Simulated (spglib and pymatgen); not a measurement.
Input:

```xyz
28
Lattice="-6.3623 6.3623 6.3623 6.3623 -6.3623 6.3623 6.3623 6.3623 -6.3623" Properties=species:S:1:pos:R:3 pbc="T T T"
La     1.5906     1.3916     4.5727
La     1.7896    -1.5906     7.7538
La    -1.5906     4.9707     4.5727
La     4.5727     1.5906     1.3916
La     1.5906    -1.3916     1.7896
La     1.7896     1.5906    -1.3916
La    -1.5906     7.7538     1.7896
La     4.5727    -1.5906     4.9707
La     7.7538     1.7896    -1.5906
La     1.3916     4.5727     1.5906
La    -1.3916     1.7896     1.5906
La     4.9707     4.5727    -1.5906
Si     1.5906     1.5906     1.5906
Si     1.5906    -1.5906     4.7717
Si    -1.5906     4.7717     1.5906
Si     4.7717     1.5906    -1.5906
I      7.9529     1.4813     1.6999
I      1.6999     4.7717     4.8810
I      4.7717     4.8810     1.6999
I      4.6624     7.9529    -1.4813
I      7.9529    -1.4813     4.6624
I      1.6999     7.9529     1.4813
I      4.7717     7.8435     4.6624
I      4.6624     4.7717     7.8435
I      4.8810     1.6999     4.7717
I     -1.4813     4.6624     7.9529
I      1.4813     1.6999     7.9529
I      7.8435     4.6624     4.7717
```

Question: Determine the space group and list the independent atoms.

Answer: Cubic, point group 432, Pearson symbol cI56; the primitive cell holds 28 atoms. Sites, in one of the equivalent choices of origin:

Space group I4₁32 (No. 214); a = 12.7246 Å, b = 12.7246 Å, c = 12.7246 Å, α = 90.00°, β = 90.00°, γ = 90.00°

```tsv
atom	site	symmetry	x	y	z
La	24g	..2	0.1094	0.3594	0.1250
Si	8a	.32	0.1250	0.1250	0.1250
I	24h	..2	0.1164	0.1336	0.6250
```

The structure is the DFT-relaxed one (GGA, GGA+U or r2SCAN) of Materials Project entry mp-1211402. By spglib and pymatgen, symprec 0.01 Å.
